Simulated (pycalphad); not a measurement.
Source of the numbers: pycalphad with the COST 507 light-alloy database (1999); pressure 1 atm. These are 1990s assessments: newer ones move some temperatures and phases. Phase fractions are per mole of atoms.

Give the equilibrium state of Cu-32.74Mg (wt.%) at 650 K.


```
T = 650.00 K, P = 101325 Pa, N = 1 mol of atoms
G = -35279 J/mol, H = -695 J/mol, S = 53.21 J/(mol K)  (SER reference)
chemical potentials (J/mol): Cu -39492, Mg -31969
phase             fraction      x(Cu)      x(Mg)
CUMG2               0.6721     0.3333     0.6667
LAVES_C15           0.3279     0.6587     0.3413
```

Give the equilibrium state of Cu-32.74Mg (wt.%) at 850 K.


```
T = 850.00 K, P = 101325 Pa, N = 1 mol of atoms
G = -47046 J/mol, H = 15662 J/mol, S = 73.77 J/(mol K)  (SER reference)
chemical potentials (J/mol): Cu -51046, Mg -43903
phase             fraction      x(Cu)      x(Mg)
LIQUID              0.9144     0.4208     0.5792
LAVES_C15           0.0856     0.6452     0.3548
```

Database names, with the compositions (at.%) that they take in these runs: LAVES_C15: Cu 65-67 Mg 33-35; CUMG2: Mg 67 Cu 33.
